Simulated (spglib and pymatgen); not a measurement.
Space group Fm-3m (No. 225); a = b = c = 5.662 Å, α = β = γ = 90.00°

```tsv
atom	site	symmetry	x	y	z
Sm	4b	m-3m	0.5000	0.5000	0.5000
S	4a	m-3m	0.0000	0.0000	0.0000
```

**Question.** Expand the sites to the full conventional cell.

**Answer.** 8 atoms, in fractional coordinates:

```csv
atom,x,y,z
Sm,0.0000,0.0000,0.5000
Sm,0.0000,0.5000,0.0000
Sm,0.5000,0.0000,0.0000
Sm,0.5000,0.5000,0.5000
S,0.0000,0.0000,0.0000
S,0.0000,0.5000,0.5000
S,0.5000,0.0000,0.5000
S,0.5000,0.5000,0.0000
```

Structure: Materials Project mp-1269, relaxed with DFT. Worked out with spglib and pymatgen to 0.01 Å.
